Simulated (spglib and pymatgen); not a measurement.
Space group Cmcm (No. 63); a = 4.069 Å, b = 16.737 Å, c = 4.165 Å, α = 90.00°, β = 90.00°, γ = 90.00°

```json
[
 {"atom": "Tm", "site": "4c", "symmetry": "m2m", "x": "0.0000", "y": "0.1096", "z": "0.7500"},
 {"atom": "Fe", "site": "4c", "symmetry": "m2m", "x": "0.0000", "y": "0.6789", "z": "0.2500"},
 {"atom": "Ge", "site": "4c", "symmetry": "m2m", "x": "0.0000", "y": "0.5443", "z": "0.2500"},
 {"atom": "Ge", "site": "4c", "symmetry": "m2m", "x": "0.0000", "y": "0.2523", "z": "0.2500"}
]
```

### Question
Generate every atomic position in the conventional cell.

### Answer
16 atoms, in fractional coordinates:

```tsv
atom	x	y	z
Tm	0.0000	0.1096	0.7500
Tm	0.0000	0.8904	0.2500
Tm	0.5000	0.3904	0.2500
Tm	0.5000	0.6096	0.7500
Fe	0.0000	0.3211	0.7500
Fe	0.0000	0.6789	0.2500
Fe	0.5000	0.1789	0.2500
Fe	0.5000	0.8211	0.7500
Ge	0.0000	0.4557	0.7500
Ge	0.0000	0.5443	0.2500
Ge	0.5000	0.0443	0.2500
Ge	0.5000	0.9557	0.7500
Ge	0.0000	0.2523	0.2500
Ge	0.0000	0.7477	0.7500
Ge	0.5000	0.2477	0.7500
Ge	0.5000	0.7523	0.2500
```

The structure is the DFT-relaxed one (GGA, GGA+U or r2SCAN) of Materials Project entry mp-971806. By spglib and pymatgen, symprec 0.01 Å.
